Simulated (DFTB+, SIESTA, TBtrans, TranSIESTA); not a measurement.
# benzenediselenolate between two Al chains (relaxed at zero bias, lead layers held): electron transport, part 3 of 6

Which level of theory is enough for the transmission of benzenediselenolate between two Al chains (relaxed at zero bias, lead layers held)? The current runs along the third cell vector; the first and last atoms are layers of the leads.

SIESTA 5.4.2, TranSIESTA 5.4.2, TBtrans 5.4.2, DFTB+ 25.1 and DFTB+ 25.1, with a numpy script; PBE, numerical atomic orbitals (DZP), PseudoDojo norm-conserving files converted to PSML; other levels are named step by step (the session's first sound run).

So far. Step 3 (The electrode): SIESTA lists orbital radii in bohr. The longest on the lead's atoms, 7.97 bohr, is 4.22 Å, so two such orbitals overlap up to 8.43 Å; the nearest atoms of layers two apart are 12.00 Å apart. The projectors of the pseudopotentials let the Hamiltonian reach a little farther than the overlap. Step 4 (Self-consistent junction, 0 V, case PBE, DZP): The open region is not held to a fixed charge; it ends 0.12 electron under neutrality, which is much: levels can be shifted.

## 5. T(E) at 0 V, case PBE, DZP

This step: PBE, numerical atomic orbitals (DZP), PseudoDojo norm-conserving files converted to PSML; open system by non-equilibrium Green functions (TBtrans 5.4.2).

With the Hamiltonian fixed, the transmission follows on an energy grid along the real axis; no further self-consistency is needed.

TBT.fdf

```
TS.Voltage 0 eV
%block TBT.k
  1 0 0 0.0
  0 1 0 0.0
  0 0 1 0.0
%endblock TBT.k
%block TBT.Contour.line
  from -2.0125 eV to 2.0125 eV
  delta 0.025 eV
  method mid-rule
%endblock TBT.Contour.line
TBT.T.Bulk true
TBT.DOS.Gf true
TBT.T.Eig 3
TBT.Elecs.Eta 0.0001 eV
TBT.DOS.A true
TBT.Current.Orb true
%include DEV.fdf
```

Run with:

```
$ OMP_NUM_THREADS=1 mpirun -n 2 tbtrans TBT.fdf > dzp.tbt0.out
```

What it wrote:

```text
[set-up: chosen lines alone; mixer, timer, moment and ruler lines and repeats of a warning are left out throughout]
                           *  WELCOME TO TBtrans  *
reinit: Reading from file TBT.fdf
reinit: System Label: DEV
tbt: Number of transport k-points = 1
tbt: Electronic temperature (reference)             =  300.0000 K
tbt: No applied bias
tbt:           >> Electrodes <<
tbt: >> Left
tbt:   Chemical shift                               =    0.000000 eV
tbt:   Electronic temperature                       =  300.000000 K
tbt:   Electrode self-energy imaginary Eta          =  0.1000E-03 eV
tbt: >> Right
tbt:   Chemical shift                               =    0.000000 eV
tbt:   Electronic temperature                       =  300.000000 K
tbt:   Electrode self-energy imaginary Eta          =  0.1000E-03 eV
ts:              >> TBtrans contour <<
 Left principal cell is perfect!
 Right principal cell is perfect!
Region (16): [A]-device
  [ 5 -- 20 ]
  [ 1 -- 4 ]
  [ 5 -- 8 ]
  [ 21 -- 24 ]
  [ 17 -- 20 ]
Region (4): [TRI] device region
tbt: [memory] sum of electrode and sparse: 1.814 MB
tbt: Estimated file size of DEV.TBT.nc: 16.512 MB
[...]
Currents (ensure entire Fermi function window):
Left -> Right, V [V] / I [A]:  0.00000     V /  0.00000     A
Left -> Right, V [V] / P [W]:  0.00000     V /  0.00000     W
```

The job ended after 2.6 s (2 MPI ranks of Intel Xeon 6975P-C (Granite Rapids), shared host; peak memory 0.22 GiB).

Numbers from this step:

| Item | Value |
| --- | --- |
| transmission at the Fermi level | 0.01148 |
| open channels of the lead | 1.998 |
| conductance | 0.01121 G₀ |
| thermopower | 17.54 μV/K |

One spin; set to 0 where a lead has no channel. The transmission by energy, zero at the Fermi level:

```csv
energy (eV),transmission
-2.000,0.703
-1.900,0.755
-1.800,0.846
-1.700,0.950
-1.600,1.000
-1.500,0.934
-1.400,0.797
-1.300,0.626
-1.200,0
-1.100,0
-1.000,0
-0.900,0
-0.800,0
-0.700,0
-0.600,0
-0.500,0
-0.400,0
-0.300,0.00479
-0.200,0.0101
-0.100,0.0129
0.000,0.0115
0.100,0.00769
0.200,0.00442
0.300,0.00249
0.400,0.00153
0.500,0.00108
0.600,8.8e-4
0.700,8.1e-4
0.800,8.1e-4
0.900,8.6e-4
1.000,0.00105
1.100,0.00127
1.200,0.00159
1.300,0.00208
1.400,0.00284
1.500,0.00401
1.600,0.00578
1.700,0.00839
1.800,0.0121
1.900,0.0173
2.000,0.0246
```

Mulliken DOS an atom, one spin over height of the atomic layer and energy from the Fermi level.

log10 of the mean of each cell in states/eV. Values, 12 rows by 10 columns:
```
-0.2 -0.3 -1.1 -1.8 -1.9 -1.9 -1.8 -1.1 -0.3 -0.2
-0.3 -0.3 -1.1 -2.1 -2.2 -2.2 -2.1 -1.1 -0.3 -0.3
-0.4 -0.4 -1.2 -2.4 -2.5 -2.5 -2.4 -1.2 -0.4 -0.4
-0.4 -0.5 -1.3 -2.7 -2.8 -2.8 -2.7 -1.3 -0.5 -0.4
-0.3 -0.5 -1.2 -2.6 -2.8 -2.8 -2.6 -1.2 -0.5 -0.3
-0.2 -0.3 -1.0 -2.4 -2.5 -2.5 -2.4 -1.0 -0.3 -0.2
-0.3 -0.4 -1.0 -2.4 -2.4 -2.4 -2.4 -1.0 -0.4 -0.3
-1.6 -1.9 -2.3 -3.7 -3.7 -3.7 -3.7 -2.3 -1.9 -1.6
-1.4 -1.6 -2.0 -3.2 -3.1 -3.1 -3.2 -2.0 -1.6 -1.4
-1.2 -1.2 -1.1 -1.8 -1.7 -1.7 -1.8 -1.1 -1.2 -1.2
-0.8 -0.7 -0.7 -1.6 -1.5 -1.5 -1.6 -0.7 -0.7 -0.8
-0.9 -0.8 -0.8 -1.7 -1.6 -1.6 -1.7 -0.8 -0.8 -0.9
```
Columns: height of the atomic layer (Å) from 10.8 to 24.9 (not evenly spaced); rows upwards: energy from the Fermi level (eV) from -2 to 2.

One spin. Open channels of the lead against energy, zero at the Fermi level:

```csv
energy (eV),open channels of the lead
-2.000,1.000
-1.900,1.000
-1.800,1.000
-1.700,1.000
-1.600,1.000
-1.500,1.000
-1.400,1.000
-1.300,0.999
-1.200,2.5e-7
-1.100,3.2e-8
-1.000,1.1e-8
-0.900,5.6e-9
-0.800,3.6e-9
-0.700,2.8e-9
-0.600,3.4e-9
-0.500,1.5e-8
-0.400,2.5e-6
-0.300,2.00
-0.200,2.00
-0.100,2.00
0.000,2.00
0.100,2.00
0.200,2.00
0.300,2.00
0.400,2.00
0.500,2.00
0.600,2.00
0.700,2.00
0.800,2.00
0.900,2.99
1.000,3.00
1.100,3.00
1.200,3.00
1.300,3.00
1.400,3.00
1.500,3.00
1.600,3.00
1.700,3.00
1.800,3.00
1.900,3.00
2.000,3.00
```

The density of states, device has structure finer than the step of the table below, so its rows give means over 0.1 eV, whole bins alone (the curve runs from -2 to 2 eV). Peaks (eV: height): -1.68: 1.72, -1.27: 2.73, -0.88: 0.949, 0.05: 2.54.

One spin; device region. Density of states, device against energy, zero at the Fermi level; means over each step:

```csv
energy (eV),"density of states, device (states/eV)"
-1.9,1.05
-1.8,1.22
-1.7,1.40
-1.6,1.36
-1.5,1.33
-1.4,1.37
-1.3,1.84
-1.2,0.00597
-1.1,8.0e-4
-1.0,0.00131
-0.9,0.245
-0.8,0.0844
-0.7,0.00162
-0.6,5.8e-4
-0.5,4.9e-4
-0.4,0.154
-0.3,1.22
-0.2,1.85
-0.1,2.28
0.0,2.50
0.1,2.51
0.2,2.38
0.3,2.20
0.4,2.03
0.5,1.89
0.6,1.77
0.7,1.68
0.8,1.61
0.9,1.58
1.0,1.63
1.1,1.67
1.2,1.73
1.3,1.82
1.4,1.96
1.5,2.13
1.6,2.32
1.7,2.53
1.8,2.72
1.9,2.86
```

Table of eigenchannel transmission by energy, zero at the Fermi level:

```csv
energy (eV),channel 1,channel 2,channel 3
-2.000,0.703,3.7e-14,3.0e-15
-1.800,0.846,1.2e-10,4.0e-14
-1.600,1.000,3.8e-13,4.8e-14
-1.400,0.797,7.5e-14,2.3e-14
-1.200,3.5e-7,1.8e-13,1.8e-14
-1.000,6.4e-8,5.4e-13,2.1e-14
-0.800,3.2e-5,1.5e-12,4.6e-14
-0.600,1.9e-9,1.8e-12,3.0e-13
-0.400,5.2e-9,6.0e-11,1.3e-12
-0.200,0.00986,2.9e-4,9.0e-13
0.000,0.0111,3.9e-4,7.6e-13
0.200,0.00397,4.5e-4,7.3e-13
0.400,0.00102,5.1e-4,7.8e-13
0.600,5.9e-4,3.0e-4,9.1e-13
0.800,7.0e-4,1.1e-4,1.4e-12
1.000,8.8e-4,1.7e-4,1.5e-8
1.200,0.00117,4.2e-4,1.5e-6
1.400,0.00167,0.00117,1.6e-6
1.600,0.00318,0.00260,4.6e-8
1.800,0.00759,0.00451,1.3e-6
2.000,0.0158,0.00883,4.0e-6
```

The conductance is 0.0112 G0. The largest eigenchannels at the Fermi level pass 0.011 and 3.9e-4. The thermopower is positive, since T(E) falls through the Fermi level. By hand: With G0 = 2e²/h = 77.48 µS, G = 0.0112 × 77.48 µS = 0.868 µS, a resistance of 1.15 MΩ. Mott's formula S = −(π²k²T/3e) d ln T/dE has the factor 7.33 µV/K × eV at 300 K; T(−0.05 eV) = 0.01269 and T(+0.05 eV) = 0.009670 give a slope of -2.72 per eV and S ≈ 19.9 µV/K, against 17.5 from the full integral.

## 6. The open system under bias, bias 0.25 V

This step: PBE, numerical atomic orbitals (DZP), PseudoDojo norm-conserving files converted to PSML; open system by non-equilibrium Green functions (TranSIESTA 5.4.2).

The lower lead's level is set to +0.125 eV and the upper one's to -0.125 eV. The run starts from the density of the voltage before, since a large jump in bias often fails to converge.

DEV.fdf

```
SystemLabel DEV
NumberOfAtoms 24
NumberOfSpecies 4
%block ChemicalSpeciesLabel
  1 13 Al
  2 34 Se
  3 6 C
  4 1 H
%endblock ChemicalSpeciesLabel
LatticeConstant 1.0 Ang
%block LatticeVectors
  10.803008 0.000000 0.000000
  0.000000 10.398090 0.000000
  0.000000 0.000000 35.668395
%endblock LatticeVectors
AtomicCoordinatesFormat Ang
%block AtomicCoordinatesAndAtomicSpecies
  5.401504 5.199045 1.200000 1
  5.401504 5.199045 3.600000 1
  5.401504 5.199045 6.000000 1
  5.401504 5.199045 8.400000 1
  5.401506 4.181615 10.809869 1
  5.401503 5.207523 13.281267 1
  5.401512 3.104531 14.465996 2
  5.401458 3.368172 16.415193 3
  3.215464 3.334479 16.575454 4
  7.587498 3.334483 16.575491 4
  4.177584 3.365939 17.127374 3
  6.625537 3.365939 17.127288 3
  4.177544 3.365940 18.541016 3
  6.625522 3.365938 18.541122 3
  3.215470 3.334481 19.092931 4
  7.587496 3.334486 19.092912 4
  5.401480 3.368173 19.253209 3
  5.401502 3.104547 21.202399 2
  5.401507 5.207498 22.387151 1
  5.401501 4.181634 24.858544 1
  5.401504 5.199045 27.268395 1
  5.401504 5.199045 29.668395 1
  5.401504 5.199045 32.068395 1
  5.401504 5.199045 34.468395 1
%endblock AtomicCoordinatesAndAtomicSpecies
XC.Functional GGA
XC.Authors PBE
PAO.BasisSize DZP
PAO.EnergyShift 0.01 Ry
PAO.SplitNorm 0.15
Mesh.Cutoff 250 Ry
ElectronicTemperature 300 K
Spin non-polarized
MaxSCFIterations 120
SCF.MustConverge true
SCF.DM.Tolerance 0.002
SCF.H.Tolerance 0.03 eV
TS.SCF.DM.Tolerance 0.0001
TS.SCF.H.Tolerance 3.675e-04 Ry
SCF.Mixer.Method Pulay
SCF.Mixer.Weight 0.1
SCF.Mixer.History 4
WriteMullikenPop 1
%block kgrid.MonkhorstPack
  1 0 0 0.0
  0 1 0 0.0
  0 0 5 0.0
%endblock kgrid.MonkhorstPack
%block TS.Elecs
  Left
  Right
%endblock TS.Elecs
%block TS.Elec.Left
  HS ELEC.TSHS
  DM-init bulk
  chemical-potential Left
  semi-inf-direction -A3
  electrode-position 1
  bulk true
  Eta 0.0001 eV
  Out-of-core true
  tbt.Out-of-core false
%endblock TS.Elec.Left
%block TS.Elec.Right
  HS ELEC.TSHS
  DM-init bulk
  chemical-potential Right
  semi-inf-direction +A3
  electrode-position end -1
  bulk true
  Eta 0.0001 eV
  Out-of-core true
  tbt.Out-of-core false
%endblock TS.Elec.Right
%block TS.ChemPots
  Left
  Right
%endblock TS.ChemPots
%block TS.ChemPot.Left
  mu V/2
  contour.eq
    begin
      C-Left
      T-Left
    end
%endblock TS.ChemPot.Left
%block TS.Contour.C-Left
  part circle
  from -70.0 eV + V/2 to -10 kT + V/2
  points 40
  method g-legendre
%endblock TS.Contour.C-Left
%block TS.Contour.T-Left
  part tail
  from prev to inf
  points 10
  method g-fermi
%endblock TS.Contour.T-Left
%block TS.ChemPot.Right
  mu -V/2
  contour.eq
    begin
      C-Right
      T-Right
    end
%endblock TS.ChemPot.Right
%block TS.Contour.C-Right
  part circle
  from -70.0 eV - V/2 to -10 kT - V/2
  points 40
  method g-legendre
%endblock TS.Contour.C-Right
%block TS.Contour.T-Right
  part tail
  from prev to inf
  points 10
  method g-fermi
%endblock TS.Contour.T-Right
TS.Elecs.Neglect.Principal true
TS.Contours.Eq.Pole 2.5 eV
%block TS.Contours.nEq
  neq
%endblock TS.Contours.nEq
%block TS.Contour.nEq.neq
  part line
  from -|V|/2 - 5 kT to |V|/2 + 5 kT
  delta 0.02 eV
  method mid-rule
%endblock TS.Contour.nEq.neq
SaveElectrostaticPotential true
DM.UseSaveDM true
SolutionMethod transiesta
TS.Voltage 0.25 eV
TS.SCF.dQ.Converge false
TS.Contours.nEq.Eta 0.005 eV
```

Run with:

```
$ OMP_NUM_THREADS=1 mpirun -n 2 siesta DEV.fdf > dzp.scf0.25.out
```

What it wrote:

```text
[set-up: chosen lines alone; mixer, timer, moment and ruler lines and repeats of a warning are left out throughout]
                           *  WELCOME TO SIESTA  *
reinit: Reading from file DEV.fdf
reinit: System Label: DEV
Semicore shell(s) with 10 electrons included in the valence for Se
# WARNING: This information might be incomplete!
siesta: System type = chain
initatomlists: Number of atoms, orbitals, and projectors:     24   290   320
redata: Spin configuration                          = none
redata: Mesh Cutoff                                 =   250.0000 Ry
redata: Max. number of SCF Iter                     =      120
Total number of electrons:    96.000000
siesta: k-grid: Number of k-points = 3
ts: Voltage                                         =    0.2500 Volts
ts: Electronic temperature                          =  300.000000 K
ts: Solution method                                 =    BTD
ts:           >> Electrodes <<
ts: >> Left
ts:   Semi-infinite direction for electrode         = negative wrt. E3
ts:   Chemical shift                                =    0.125000 eV
ts:   Electronic temperature                        =  300.000000 K
ts:   Bulk H, S in electrode region                 =    T
ts: >> Right
ts:   Semi-infinite direction for electrode         = positive wrt. E3
ts:   Chemical shift                                =   -0.125000 eV
ts:   Electronic temperature                        =  300.000000 K
ts:   Bulk H, S in electrode region                 =    T
ts:            >> Residual contour <<
ts:    Number of poles                              =   16
ts:    Number of poles                              =   16
ts:          >> Equilibrium contour <<
ts:         >> non-Equilibrium contour <<
 Left principal cell is perfect!
 Right principal cell is perfect!
Attempting to read DM, EDM from TSDE file... Succeeded...
                     *  WELCOME TO TRANSIESTA  *
InitMesh: MESH = 108 x 100 x 360 = 3888000
InitMesh: Mesh cutoff (required, used) =   250.000   255.620 Ry
[...]
transiesta: Charge distribution, target =     96.00000
Total charge                  [Q]  :     95.87755
Device                        [D]  :     71.35629
Left                          [E1] :    10.71247
Left                 / device [C1] :     0.90439
Right                         [E2] :    10.71247
Right                / device [C2] :     0.90440
Other                         [O]  :      1.28753
Excess charge                [dQ]  : -1.22452E-01
ts-q:         D        E1        C1        E2        C2         dQ
ts-q:    71.390    10.712     1.015    10.712     0.776 -0.107E+00
[...]
iscf     Eharris(eV)        E_KS(eV)     FreeEng(eV)     dDmax    Ef(eV) dHmax(eV)
ts-scf:    1    -8611.100324    -8612.596450    -8612.596450  0.069059 -3.910675  2.720124
ts-q:    71.444    10.712     0.489    10.712     1.144 -0.209E+00
ts-scf:    2    -8596.822589    -8608.547026    -8608.547026  0.299304 -3.910675  6.632641
ts-q:    71.356    10.712     0.920    10.712     0.907 -0.104E+00
ts-scf:    3    -8614.328514    -8613.501452    -8613.501452  0.262127 -3.910675  0.196103
ts-q:    71.344    10.712     0.909    10.712     0.899 -0.136E+00
ts-scf:    4    -8613.089077    -8613.298203    -8613.298203  0.005833 -3.910675  0.122262
ts-q:    71.356    10.712     0.912    10.712     0.903 -0.117E+00
ts-scf:    5    -8613.499126    -8613.397602    -8613.397602  0.002027 -3.910675  0.061615
ts-q:    71.356    10.712     0.908    10.712     0.901 -0.121E+00
ts-scf:    6    -8613.315177    -8613.356595    -8613.356595  0.001475 -3.910675  0.012000
ts-q:    71.356    10.712     0.908    10.712     0.901 -0.123E+00
ts-scf:    7    -8613.330961    -8613.343867    -8613.343867  0.000572 -3.910675  0.006020
ts-q:    71.357    10.712     0.908    10.712     0.901 -0.123E+00
ts-scf:    8    -8613.338562    -8613.341173    -8613.341173  0.000493 -3.910675  0.004634
ts-q:    71.356    10.712     0.908    10.712     0.901 -0.123E+00
ts-scf:    9    -8613.339293    -8613.340263    -8613.340263  0.000109 -3.910675  0.002704
ts-q:    71.357    10.712     0.908    10.712     0.901 -0.122E+00
ts-scf:   10    -8613.342916    -8613.341559    -8613.341559  0.000123 -3.910675  0.002051
ts-q:    71.357    10.712     0.908    10.712     0.901 -0.122E+00
ts-scf:   11    -8613.341239    -8613.341402    -8613.341402  0.000060 -3.910675  0.001611
SCF Convergence by DM+H criterion
max |DM_out - DM_in|         :     0.0000598722
max |H_out - H_in|      (eV) :     0.0016111950
     Q(TS) - Q(dev)          :    -0.1224075936
SCF cycle converged after 11 iterations
[...]
siesta: E_KS(eV) =            -8368.0060
[...]
Max    0.920464    constrained
[...]
Max    0.920464    constrained
[...]
transiesta: Charge distribution, target =     96.00000
Total charge                  [Q]  :     95.87759
Device                        [D]  :     71.35657
Left                          [E1] :    10.71247
Left                 / device [C1] :     0.90770
Right                         [E2] :    10.71247
Right                / device [C2] :     0.90085
Other                         [O]  :      1.28753
Excess charge                [dQ]  : -1.22408E-01
[...]
siesta: Final energy (eV):
siesta:  Band Struct. =   -1736.003921
siesta:       Kinetic =    5239.169545
siesta:       Hartree =   10695.456561
siesta:         Edftu =       0.000000
siesta:       Eso     =       0.000000
siesta:    Ext. field =       0.000000
siesta:         Exch. =   -1882.678295
siesta:         Corr. =    -137.300162
siesta:     Bulk bias =       0.000000
siesta:   Exch.-corr. =   -2019.978457
siesta:  Ion-electron =  -26708.989676
siesta:       Ion-ion =    4426.336021
siesta:       Ekinion =       0.000000
siesta: D3 dispersion =       0.000000
siesta:         Total =   -8368.006006
ts:         E-dN  =      -0.153089
ts:     Band Stru =   -1577.515712
ts:       Kinetic =    5084.383620
ts:      Ion-elec =  -26799.539147
ts:         Total =   -8613.341402
siesta:         Fermi =      -3.910675
siesta: Atomic forces (eV/Ang):
siesta:      1    0.000000    0.001595   -0.126786
siesta:      2    0.000000    0.010458    0.052253
siesta:      3    0.000000    0.127935    0.221386
siesta:      4   -0.000002    0.772649    0.345969
siesta:      5    0.000014   -0.916912   -0.108958
siesta:      6   -0.000023    0.010282   -0.028640
siesta:      7   -0.000267   -0.080642    0.024563
siesta:      8    0.005629    0.007730   -0.039390
siesta:      9    0.010541    0.027520    0.005957
siesta:     10   -0.005138    0.027347    0.002533
siesta:     11   -0.007970    0.008405   -0.004180
siesta:     12   -0.003238    0.008626    0.005383
siesta:     13   -0.017755    0.003289    0.034143
siesta:     14    0.012210    0.003475    0.023587
siesta:     15    0.005474    0.026209   -0.005881
siesta:     16   -0.001494    0.026062   -0.003025
siesta:     17    0.002236    0.008442   -0.032257
siesta:     18   -0.000208   -0.011505    0.003426
siesta:     19   -0.000015   -0.064537    0.011699
siesta:     20    0.000005   -0.920464    0.087344
siesta:     21    0.000002    0.789044   -0.108306
siesta:     22    0.000001    0.127175   -0.207999
siesta:     23    0.000000    0.010367   -0.054110
siesta:     24    0.000000    0.001583   -0.166065
siesta: ----------------------------------------
siesta:    Tot    0.000001    0.004133   -0.067357
[...]
WARNING: BASIS_ENTHALPY and BASIS_HARRIS_ENTHALPY files are deprecated. They will be removed in future releases.
[...]
Mulliken Atomic Populations:
Atom #   charge [q] valence [e]  Species
     1     0.000000    3.000000  Al
     2     0.000010    2.999990  Al
     3    -0.003216    3.003216  Al
     4     0.193122    2.806878  Al
     5    -0.084184    3.084184  Al
     6    -0.229321    3.229321  Al
     7     0.237407   15.762593  Se
     8    -0.061627    4.061627  C
     9    -0.219834    1.219834  H
    10    -0.219877    1.219877  H
    11     0.218817    3.781183  C
    12     0.218870    3.781130  C
    13     0.217750    3.782250  C
    14     0.217784    3.782216  C
    15    -0.221119    1.221119  H
    16    -0.221151    1.221151  H
    17    -0.062961    4.062961  C
    18     0.242518   15.757482  Se
    19    -0.214423    3.214423  Al
    20    -0.079499    3.079499  Al
    21     0.196374    2.803626  Al
    22    -0.003045    3.003045  Al
    23     0.000010    2.999990  Al
    24    -0.000000    3.000000  Al
--------------------
 Total     0.122408
[...]
dhscf: Vacuum level (max, mean) =    0.415221   -0.127511 eV
[...]
Job completed
Job completed
```

The job ended after 41 s (2 MPI ranks; peak memory 1 GiB).

Electrostatic, mean over the points within 1.5 Å of the atoms' projections. Table of potential energy less that at 0 V, bias 0.25 V by z:

z (Å), potential energy less that at 0 V, bias 0.25 V (eV) and a bar from the least value:
```
        0      0.125 ##############################
        2      0.123 ##############################
        4      0.121 ##############################
        6      0.120 #############################
        8      0.122 ##############################
       10      0.122 ##############################
       12      0.110 ############################
       14      0.093 ##########################
       16      0.039 ####################
       18     -0.003 ###############
       20     -0.052 #########
       22     -0.094 ####
       24     -0.113 #
       26     -0.123 
       28     -0.122 
       30     -0.121 
       32     -0.122 
       34     -0.124
```

The open region is not held to a fixed charge; it ends 0.12 electron under neutrality, which is much: levels can be shifted.

(Continued in part 4 of 6.)

[Logs are printed without paths, hosts, clocks, repeated set-up lines and the standing remarks that a program may print on its own settings, such as how far it seeks lower states.]

[Hosts, paths, dates, database ids (printed as entryN), source tags and the programs' standing remarks are cut or masked in the printed files.]

[The hand estimate by Mott's formula is printed only where it lies within 25 % of the full integral.]
